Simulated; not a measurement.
# TlBiO3 (model cell, started as cubic perovskite with Bi in the octahedra): a soft mode frozen in, part 2 of 3

Which phase does TlBiO3 (model cell, started as cubic perovskite with Bi in the octahedra) fall into along its unstable mode, and how much energy does it gain?

DFT PBEsol, scalar-relativistic, plane waves, PAW; PAW set soft_1.

So far, highest frequency on the path or at a solved wavevector (cm⁻¹): step 2 (the dispersion) 559. Also lowest frequency on the path (cm⁻¹): step 2 -78.9.

The structure was built from a prototype and need not be the compound's stable phase.

## (4) The mode frozen in, largest atomic shift 0.6 Å

The atoms are moved along the unstable eigenvector, the largest shift by 0.6 Å, with the cell fixed.

Contents of input.yaml:

```yaml
crystal:
  lattice:
    - [4.2417336508, 4.2417336508, 0.0]
    - [4.2417336508, 0.0, 4.2417336508]
    - [4.2417336508, 0.0, -4.2417336508]
  atoms:
    - { symbol: Tl, position: [0.0, 0.0, 0.0] }
    - { symbol: Tl, position: [0.0, 0.5, 0.5] }
    - { symbol: Bi, position: [0.5, 0.25, 0.75] }
    - { symbol: Bi, position: [0.5, 0.75, 0.25] }
    - { symbol: O, position: [0.6000213836, -0.1000213836, -0.1000213836] }
    - { symbol: O, position: [0.3999786164, 0.6000213836, 0.6000213836] }
    - { symbol: O, position: [0.0, 0.4499893082, 0.0500106918] }
    - { symbol: O, position: [0.0, 0.0500106918, 0.4499893082] }
    - { symbol: O, position: [0.5, 0.0500106918, 0.4499893082] }
    - { symbol: O, position: [0.5, 0.4499893082, 0.0500106918] }
kpoints:
  mp_grid: { grid: [8, 8, 8] }
hamiltonian:
  xc: pbesol
  pseudopotentials: { kind: paw, paw: { folder: soft_1 }, xc_functional: pbe }
scf:
  occupations: { method: methfessel_paxton, width: 0.2 }
output:
  forces: true
  stress: true
  eigenvalues: true
```

On the command line:

```bash
dft run input.yaml --threads 4 --pin off --max-ram 16384MiB --backend cpu --events-out ev --progress --plain --runs-dir out
```

Numbers of over 12 decimals in the logs are rounded to 6 here.

What it wrote:

```text
[...]
Crystal: 10 atoms, lattice volume = 152.637 Å³
Basis set: ecut = 420 eV, 2975 PW (Γ), exchange–correlation on 90×90×90 points (8 copies of the dense FFT grid, shifted against one another)
Bands: 56, of which v1, the nominal top of the filled ones, is band 46 counted from 1 (45 counted from 0)
Symmetry: 8 space group operations
[...]
k-points: 95 of 512
[...]
k-point 0: bands = [... 42 lower, 7.7984, 8.2800, 8.3732, 8.9763, 9.3610, 12.7809, 13.9099, 13.9106, ... 6 higher]
  k-point 1: bands = [... 42 lower, 7.7850, 8.2602, 8.3456, 8.9506, 9.3771, 12.2310, 14.0628, 14.0974, ... 6 higher]
  k-point 2: bands = [... 42 lower, 8.2020, 8.2311, 8.2683, 8.9687, 9.3889, 11.2952, 14.3990, 14.4803, ... 6 higher]
  k-point 94: bands = [... 42 lower, 7.9082, 7.9082, 9.7344, 9.7344, 10.4917, 10.4917, 13.6717, 13.6717, ... 6 higher]
[key lines of the parts left out:]
SCF converged after 9 iterations
Free energy (F): -50441.389417 eV
Fermi energy:    9.662129 eV
P = ⅓ Tr σ = 0.4100 GPa (4.100 kbar)
```

Wall time 13 s (4 threads of Arm Neoverse V1, shared host); peak memory 0.9 GiB.

Numbers from this step:

```yaml
pressure: 0.4100 GPa
energy_from_the_undistorted_cell: -4.82 meV/atom
```

The energy, extrapolated to zero smearing, is -4.82 meV/atom against the undistorted cell.

The run ends at a pressure of 0.41 GPa, with forces up to 0.43 eV/Å.

## (5) Energy along the mode, all amplitudes (two of the runs are shown above)

An imaginary frequency means negative curvature, so the energy should fall and then rise again as anharmonic terms take over.

This step gave:

* depth at the lowest point sampled: 4.82 meV/atom
* largest atomic shift at that point: 0.6 Å

Energy from the parent against largest atomic shift:

```tsv
largest atomic shift (Å)	energy from the parent (meV/atom)
0.000	0
0.040	-0.107
0.080	-0.415
0.140	-1.17
0.220	-2.36
0.320	-3.47
0.450	-4.61
0.600	-4.82
```

Displacement at unit largest shift by atom:

```tsv
atom	x (Å)	y (Å)	z (Å)	size
Tl1	0.000	0.000	0.000	0.000
Tl2	0.000	0.000	0.000	0.000
Bi3	0.000	0.000	0.000	0.000
Bi4	0.000	0.000	0.000	0.000
O5	-0.707	0.707	0.000	1.000
O6	0.707	-0.707	0.000	1.000
O7	0.000	0.000	-0.707	0.707
O8	0.000	0.000	0.707	0.707
O9	0.000	0.000	0.707	0.707
O10	0.000	0.000	-0.707	0.707
```

The lowest of the steps tried is the last one, at 0.6 Å, 4.82 meV/atom below the parent; the bottom of the well need not coincide with a step.

## (6) Relaxation from the frozen mode

Starting from the lowest point found, all atoms and the cell are let go, so that strain and other modes of the same symmetry can join in.

input.yaml, as its differences from that of step 4:

```diff
@@ -27 +27,6 @@
   eigenvalues: true
+relax:
+  adjacent_minimum: "off"
+  f_tol: 0.002
+  max_steps: 120
+  cell: { stress_tol: 0.03 }
```

What it wrote:

```text
[...]
Crystal: 10 atoms, lattice volume = 152.637 Å³
Basis set: ecut = 420 eV, 2975 PW (Γ), exchange–correlation on 90×90×90 points (8 copies of the dense FFT grid, shifted against one another)
Bands: 56, of which v1, the nominal top of the filled ones, is band 46 counted from 1 (45 counted from 0)
Symmetry: 8 space group operations
[...]
k-points: 95 of 512
[...]
SCF iter   1: F=—  HF=-50443.734760 eV  |F-HF|=—  |Δ(HF+E_count)|=         —  Δρ=6.30e-2  dr2=7.38e0  ethr=3.10e-3  ⟨swp⟩=5.9  Hψ=21642  notcnv=0
[...]
SCF iter   9: F=-50441.389417 eV  HF=-50441.389417 eV  |F-HF|=1.13e-8  |Δ(HF+E_count)|=   6.76e-8  S|Δr|=    0.00e0  Δρ=3.24e-6  dr2=3.16e-8  ethr=1.09e-10  ⟨swp⟩=10.8  Hψ=24149  notcnv=0
SCF 1 converged in 9 iterations: F = -50441.389417 eV  dr2 = 3.16e-8
[...]
relax step   1: F+E_penalty+E_count = -50441.38941724 eV  Δ(F+E_penalty+E_count) = +0.000e0 eV  max|allowed force component| = 3.038e-1 eV/Å  Δτ_max = 0.0000 Å  P = +0.410 GPa  Ω = 152.637 Å³  (9 SCF iters, dr2 threshold 1.00e-7 eV, accepted)
Crystal: 10 atoms, lattice volume = 152.203 Å³
Basis set: ecut = 420 eV, 2961 PW (Γ), exchange–correlation on 90×90×90 points (8 copies of the dense FFT grid, shifted against one another)
[...]
SCF iter   7: F=-50441.456004 eV  HF=-50441.456004 eV  |F-HF|=1.15e-8  |Δ(HF+E_count)|=   3.99e-7  S|Δr|=    0.00e0  Δρ=8.15e-6  dr2=1.17e-7  ethr=1.09e-9  ⟨swp⟩=6.1  Hψ=19997  notcnv=0
SCF 2 converged in 7 iterations: F = -50441.456004 eV  dr2 = 1.17e-7
[...]
relax step   2: F+E_penalty+E_count = -50441.45600414 eV  Δ(F+E_penalty+E_count) = -6.659e-2 eV  max|allowed force component| = 2.403e-1 eV/Å  Δτ_max = 0.1130 Å  P = +0.926 GPa  Ω = 152.203 Å³  energy of the carried Pulay correction = +8.363e-4 eV  (7 SCF iters, dr2 threshold 1.00e-6 eV, accepted)
Crystal: 10 atoms, lattice volume = 155.772 Å³
Basis set: ecut = 420 eV, 3031 PW (Γ), exchange–correlation on 90×90×90 points (8 copies of the dense FFT grid, shifted against one another)
[...]
SCF iter   7: F=-50441.567950 eV  HF=-50441.567951 eV  |F-HF|=2.00e-7  |Δ(HF+E_count)|=   3.73e-7  S|Δr|=    0.00e0  Δρ=1.50e-5  dr2=6.21e-7  ethr=1.09e-9  ⟨swp⟩=4.5  Hψ=22494  notcnv=0
SCF 3 converged in 7 iterations: F = -50441.567950 eV  dr2 = 6.21e-7
relax step   3: F+E_penalty+E_count = -50441.56795035 eV  Δ(F+E_penalty+E_count) = -1.119e-1 eV  max|allowed force component| = 4.024e-1 eV/Å  Δτ_max = 0.1323 Å  P = -0.915 GPa  Ω = 155.772 Å³  energy of the carried Pulay correction = -5.971e-3 eV  (7 SCF iters, dr2 threshold 1.00e-6 eV, accepted)
[... from here on, the SCF cycles and remarks between the steps are left out ...]
relax step   4: F+E_penalty+E_count = -50441.63410369 eV  Δ(F+E_penalty+E_count) = -6.615e-2 eV  max|allowed force component| = 6.893e-1 eV/Å  Δτ_max = 0.1961 Å  P = -0.721 GPa  Ω = 157.665 Å³  energy of the carried Pulay correction = -9.516e-3 eV  (8 SCF iters, dr2 threshold 1.00e-6 eV, accepted)
relax step   5: F+E_penalty+E_count = -50442.10201347 eV  Δ(F+E_penalty+E_count) = -4.679e-1 eV  max|allowed force component| = 4.152e-1 eV/Å  Δτ_max = 0.1953 Å  P = +2.830 GPa  Ω = 151.979 Å³  energy of the carried Pulay correction = +1.268e-3 eV  (7 SCF iters, dr2 threshold 1.00e-6 eV, accepted)
relax step   6: F+E_penalty+E_count = -50442.19811046 eV  Δ(F+E_penalty+E_count) = -9.610e-2 eV  max|allowed force component| = 1.049e0 eV/Å  Δτ_max = 0.1951 Å  P = +2.701 GPa  Ω = 154.633 Å³  energy of the carried Pulay correction = -3.815e-3 eV  (7 SCF iters, dr2 threshold 1.00e-6 eV, accepted)
relax step   7: F+E_penalty+E_count = -50442.29477442 eV  Δ(F+E_penalty+E_count) = -9.666e-2 eV  max|allowed force component| = 2.251e-1 eV/Å  Δτ_max = 0.0800 Å  P = -3.529 GPa  Ω = 162.452 Å³  energy of the carried Pulay correction = -1.830e-2 eV  (6 SCF iters, dr2 threshold 1.00e-6 eV, accepted)
relax step   8: F+E_penalty+E_count = -50442.35713598 eV  Δ(F+E_penalty+E_count) = -6.236e-2 eV  max|allowed force component| = 1.445e-1 eV/Å  Δτ_max = 0.0523 Å  P = +1.310 GPa  Ω = 157.418 Å³  energy of the carried Pulay correction = -9.057e-3 eV  (8 SCF iters, dr2 threshold 1.00e-6 eV, accepted)
relax step   9: F+E_penalty+E_count = -50442.37996183 eV  Δ(F+E_penalty+E_count) = -2.283e-2 eV  max|allowed force component| = 9.580e-2 eV/Å  Δτ_max = 0.0664 Å  P = +0.116 GPa  Ω = 158.093 Å³  energy of the carried Pulay correction = -1.031e-2 eV  (5 SCF iters, dr2 threshold 1.00e-6 eV, accepted)
relax step  10: F+E_penalty+E_count = -50442.38399539 eV  Δ(F+E_penalty+E_count) = -4.034e-3 eV  max|allowed force component| = 3.416e-2 eV/Å  Δτ_max = 0.0397 Å  P = -0.169 GPa  Ω = 158.848 Å³  energy of the carried Pulay correction = -1.171e-2 eV  (7 SCF iters, dr2 threshold 5.74e-7 eV, accepted)
relax step  11: F+E_penalty+E_count = -50442.38571851 eV  Δ(F+E_penalty+E_count) = -1.723e-3 eV  max|allowed force component| = 8.684e-3 eV/Å  Δτ_max = 0.0065 Å  P = +0.034 GPa  Ω = 158.471 Å³  energy of the carried Pulay correction = -1.101e-2 eV  (5 SCF iters, dr2 threshold 1.73e-7 eV, accepted)
relax step  12: F+E_penalty+E_count = -50442.38566444 eV  Δ(F+E_penalty+E_count) = +5.408e-5 eV  max|allowed force component| = 1.264e-3 eV/Å  Δτ_max = 0.0007 Å  P = +0.004 GPa  Ω = 158.516 Å³  energy of the carried Pulay correction = -1.110e-2 eV  (4 SCF iters, dr2 threshold 1.82e-8 eV, accepted)
relax step  13: F+E_penalty+E_count = -50442.40974783 eV  Δ(F+E_penalty+E_count) = -2.408e-2 eV  max|allowed force component| = 1.998e-3 eV/Å  Δτ_max = 0.0000 Å  P = +0.234 GPa  Ω = 158.516 Å³  stress off target by 4.22e-1 GPa  SCF on the basis re-selected at this cell (its energy is not comparable with the rows above)  (7 SCF iters)
relax step  14: F+E_penalty+E_count = -50442.41007516 eV  Δ(F+E_penalty+E_count) = -3.273e-4 eV  max|allowed force component| = 1.575e-3 eV/Å  Δτ_max = 0.0033 Å  P = +0.013 GPa  Ω = 158.948 Å³  energy of the carried Pulay correction = -8.397e-4 eV  (4 SCF iters, dr2 threshold 4.45e-7 eV, accepted)
relax step  15: F+E_penalty+E_count = -50442.41001659 eV  Δ(F+E_penalty+E_count) = +5.858e-5 eV  max|allowed force component| = 3.818e-4 eV/Å  Δτ_max = 0.0003 Å  P = +0.001 GPa  Ω = 158.982 Å³  energy of the carried Pulay correction = -9.058e-4 eV  (5 SCF iters, dr2 threshold 3.02e-9 eV, accepted)
[...]
SCF iter   6: F=-50442.410996 eV  HF=-50442.410996 eV  |F-HF|=1.46e-11  |Δ(HF+E_count)|=  1.46e-11  S|Δr|=    0.00e0  Δρ=2.40e-8  dr2=6.55e-13  ethr=1.00e-12  ⟨swp⟩=4.4  Hψ=18191  notcnv=0
SCF 16 converged in 6 iterations: F = -50442.410996 eV  dr2 = 6.55e-13
relax step  16: F+E_penalty+E_count = -50442.41099580 eV  Δ(F+E_penalty+E_count) = -9.792e-4 eV  max|allowed force component| = 4.156e-4 eV/Å  Δτ_max = 0.0000 Å  P = +0.005 GPa  Ω = 158.982 Å³  stress off target by 1.82e-2 GPa  SCF on the basis re-selected at this cell (its energy is not comparable with the rows above)  (6 SCF iters)
[...]
SCF converged after 6 iterations
[...]
Free energy (F): -50442.410996 eV
[...]
Internal energy: -50442.413604 eV  (E = F + TS)
E sigma→0 (E₀):  -50442.411648 eV
Entropy (-TS):   0.002608 eV (0.261 meV/atom)
Fermi energy:    9.803224 eV
[...]
--- Forces (eV/Å), atoms counted from 1 ---
  atom   1  Tl    -0.00041564     0.00041564     0.00000000
  atom   2  Tl     0.00041564    -0.00041564     0.00000000
  atom   3  Bi    -0.00000000     0.00000000     0.00000000
  atom   4  Bi    -0.00000000     0.00000000    -0.00000000
  atom   5  O      0.00028342    -0.00028342     0.00000000
  atom   6  O     -0.00028342     0.00028342     0.00000000
  atom   7  O      0.00000000     0.00000000    -0.00014284
  atom   8  O      0.00000000     0.00000000     0.00014284
  atom   9  O      0.00000000     0.00000000     0.00014284
  atom  10  O      0.00000000     0.00000000    -0.00014284
  max |Σ_I F_I| component: 1.73e-18 eV/Å
--- Stress (GPa, compression-positive) ---
       -0.001781       0.007688       0.000000
        0.007688      -0.001781       0.000000
        0.000000       0.000000       0.018220
  P = ⅓ Tr σ = 0.0049 GPa (0.049 kbar)
--- Band table (eV; the first three rows and the last of 95) ---
  k-point 0: bands = [... 42 lower, 7.6435, 7.7631, 8.4817, 10.2796, 10.2969, 10.3932, 13.1356, 13.1966, ... 6 higher]
  k-point 1: bands = [... 42 lower, 7.6526, 7.7476, 8.4735, 9.8862, 10.0480, 10.8505, 13.1993, 13.3188, ... 6 higher]
  k-point 2: bands = [... 42 lower, 7.7071, 7.8952, 8.4461, 9.4374, 9.7897, 11.1948, 13.2258, 13.3346, ... 6 higher]
  k-point 94: bands = [... 42 lower, 7.8731, 7.8731, 9.1365, 9.1365, 10.9498, 10.9498, 12.7799, 12.7799, ... 6 higher]
--- Relaxed structure (14 steps of the walk, 14 accepted, 2 SCFs on fresh bases) ---
  F+E_penalty+E_count = -50442.41099580 eV   max|allowed force component| = 4.156e-4 eV/Å   (the final SCF, on the basis selected at the relaxed cell)
  cell:  # Å, volume = 158.9825 Å³
    - [4.366808, 4.366808, 0.0]
    - [4.226080, 0.140728, 4.455799]
    - [4.226080, 0.140728, -4.455799]
  atoms:
    - { symbol: Tl, position: [-0.050890, 0.050890, 0.050890] }
    - { symbol: Tl, position: [0.050890, 0.449110, 0.449110] }
    - { symbol: Bi, position: [0.5, 0.25, 0.750000] }
    - { symbol: Bi, position: [0.5, 0.750000, 0.25] }
    - { symbol: O, position: [0.685066, -0.185066, -0.185066] }
    - { symbol: O, position: [0.314934, 0.685066, 0.685066] }
    - { symbol: O, position: [0.0, 0.401299, 0.098701] }
    - { symbol: O, position: [0.0, 0.098701, 0.401299] }
    - { symbol: O, position: [0.5, 0.098701, 0.401299] }
    - { symbol: O, position: [0.5, 0.401299, 0.098701] }
```

Elapsed: 3.2 min, on 4 threads; peak memory 0.97 GiB.

Step by step:

```tsv
step	energy less that of the first step (eV)	largest force component (eV/Å)	pressure (GPa)	volume (Å³)
1	0.0000	0.3038	0.41	152.64
2	-0.0666	0.2403	0.93	152.20
3	-0.1785	0.4024	-0.91	155.77
4	-0.2447	0.6894	-0.72	157.66
5	-0.7126	0.4152	2.83	151.98
6	-0.8087	1.0493	2.70	154.63
7	-0.9054	0.2251	-3.53	162.45
8	-0.9677	0.1445	1.31	157.42
9	-0.9905	0.0958	0.12	158.09
10	-0.9946	0.0342	-0.17	158.85
11	-0.9963	0.0087	0.03	158.47
12	-0.9962	0.0013	0.00	158.52
13*	-1.0203	0.0020	0.23	158.52
14	-1.0207	0.0016	0.01	158.95
15	-1.0206	0.0004	0.00	158.98
16*	-1.0216	0.0004	0.00	158.98
```

Relaxation steps marked * repeat the geometry before them on a plane-wave basis chosen anew for their cell, so energy and pressure can jump there.

The run keeps the 8 symmetry operations that it works with, so distortions that break them were not tested.

```tsv
conventional cell, symmetrised	before	after	change
a (Å)	5.999	6.176	+2.9 %
b (Å)	8.483	8.912	+5.0 %
c (Å)	5.999	5.778	-3.7 %
volume (Å³/atom)	15.26	15.90	+4.2 %
```

The atoms that moved most (Å, as changes of fractional coordinates times the final cell):

```tsv
atom	dx	dy	dz	length
O5	-0.347	0.347	0.000	0.491
O6	0.347	-0.347	0.000	0.491
O7	0.000	0.000	-0.434	0.434
O8	0.000	0.000	0.434	0.434
O9	0.000	0.000	0.434	0.434
O10	0.000	0.000	-0.434	0.434
Tl1	0.208	-0.208	0.000	0.294
Tl2	-0.208	0.208	0.000	0.294
```

Numbers from this step:

```yaml
pressure: 0.004886 GPa
volume_per_atom: 15.90 Å³
```

The distorted start has space group Imma; the relaxation ends in Imma.

## (7) The new phase in its own primitive cell

The relaxed structure is symmetrised, reduced to its primitive cell and relaxed tightly, as its phonons need.

input.yaml, the sections that differ from step 6:

```yaml
crystal:
  lattice:
    - [-3.0877997428, 4.455798676, 2.888780459]
    - [3.0877997428, -4.455798676, 2.888780459]
    - [3.0877997428, 4.455798676, -2.888780459]
  atoms:
    - { symbol: Tl, position: [0.8008896525, 0.0508896525, 0.75] }
    - { symbol: Tl, position: [0.1991103475, 0.9491103475, 0.25] }
    - { symbol: Bi, position: [0.5, 0.5, 0.0] }
    - { symbol: Bi, position: [0.0, 0.5, 0.5] }
    - { symbol: O, position: [0.564933944, 0.314933944, 0.25] }
    - { symbol: O, position: [0.435066056, 0.685066056, 0.75] }
    - { symbol: O, position: [0.8487006897, 0.0, 0.3487006897] }
    - { symbol: O, position: [0.1512993103, 0.0, 0.6512993103] }
    - { symbol: O, position: [0.1512993103, 0.5, 0.1512993103] }
    - { symbol: O, position: [0.8487006897, 0.5, 0.8487006897] }
relax:
  adjacent_minimum: "off"
  f_tol: 0.001
  max_steps: 60
  cell: { stress_tol: 0.01 }
# kpoints, hamiltonian, scf, output: as in step 6
```

What it wrote:

```text
[...]
Crystal: 10 atoms, lattice volume = 158.982 Å³
Basis set: ecut = 420 eV, 3117 PW (Γ), exchange–correlation on 90×90×90 points (8 copies of the dense FFT grid, shifted against one another)
Bands: 56, of which v1, the nominal top of the filled ones, is band 46 counted from 1 (45 counted from 0)
Symmetry: 8 space group operations
[...]
k-points: 95 of 512
[...]
- { symbol: Bi, position: [0.5, 0.5, 0] }
    - { symbol: Bi, position: [0, 0.5, 0.5] }
    - { symbol: O, position: [0.564989, 0.314989, 0.250000] }
    - { symbol: O, position: [0.435011, 0.685011, 0.750000] }
    - { symbol: O, position: [0.848725, -2.7755575615628914e-17, 0.348725] }
    - { symbol: O, position: [0.151275, 0.0, 0.651275] }
    - { symbol: O, position: [0.151275, 0.500000, 0.151275] }
    - { symbol: O, position: [0.848725, 0.5, 0.848725] }
[key lines of the parts left out:]
SCF converged after 6 iterations
Free energy (F): -50442.411004 eV
Fermi energy:    9.802060 eV
P = ⅓ Tr σ = -0.0002 GPa (-0.002 kbar)
```

Elapsed: 59 s, on 4 threads; peak memory 0.97 GiB.

Little changed from the start: no atom moved by 0.005 Å and no cell edge by 0.1 %.

This step gave:

```
pressure : -1.98e-4 GPa
```

The largest force component left is 0.25 meV/Å and the pressure is 0.000 GPa, within the tolerances set. The cell now holds 15.90 Å³/atom.

(Continued in part 3 of 3.)

[Logs are printed without paths, hosts, clocks, repeated set-up lines and the standing remarks that a program may print on its own settings, such as how far it seeks lower states.]

[Hosts, paths, dates, database ids (printed as entryN), source tags and the programs' standing remarks are cut or masked in the printed files.]
